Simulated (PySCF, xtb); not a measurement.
C2H8GeMg, SMILES [GeH3][Mg][CH2]C.

GFN2-xTB (xtb) at its own geometry gives an orbital gap of 2.62 eV and a dipole moment of 4.33 D.

Geometry optimised at B3LYP-D3(BJ)/def2-SVP. The structure was generated by enumeration; whether it is a known compound was not checked. One conformer was computed; it need not be the lowest.

**Question.** What does B3LYP/def2-TZVP (PySCF) give? (An estimate is asked for; the answer gives what the named calculation found.)

**Answer.** gap 5.05 eV (levels -6.11 and -1.06 eV), dipole 1.49 D.
